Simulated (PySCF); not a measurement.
Gas-phase reaction: 3 SnH4 + 4 CCl4 ⇌ 3 SnCl4 + 4 CH3Cl

Method: PySCF energies plus ideal-gas RRHO corrections (1 bar). † marks an energy on the PBE0/def2-TZVP geometry and frequencies; other levels use their own. MP2 and CCSD(T) freeze the core. All species are closed-shell singlets. Sn: scalar-relativistic def2 core potential, no spin-orbit coupling. MP2 isn't extrapolated to the basis-set limit. CCSD(T) isn't extrapolated to the basis-set limit.

```
level               ΔH°(298 K), kJ
------------------  --------------
CCSD(T)/def2-SVP†              [?]
MP2/def2-SVP†                -1880
MP2/def2-TZVPP†              -1887
PBE/def2-SVP                   [?]
PBE0/def2-QZVP†              -1892
LDA/def2-TZVP†                 [?]
ωB97M-V/def2-TZVP†           -1859
```

Question: Complete the blanks.

Answer: 
- CCSD(T)/def2-SVP†, ΔH°(298 K), kJ: -1854
- PBE/def2-SVP, ΔH°(298 K), kJ: -1750
- LDA/def2-TZVP†, ΔH°(298 K), kJ: -1619
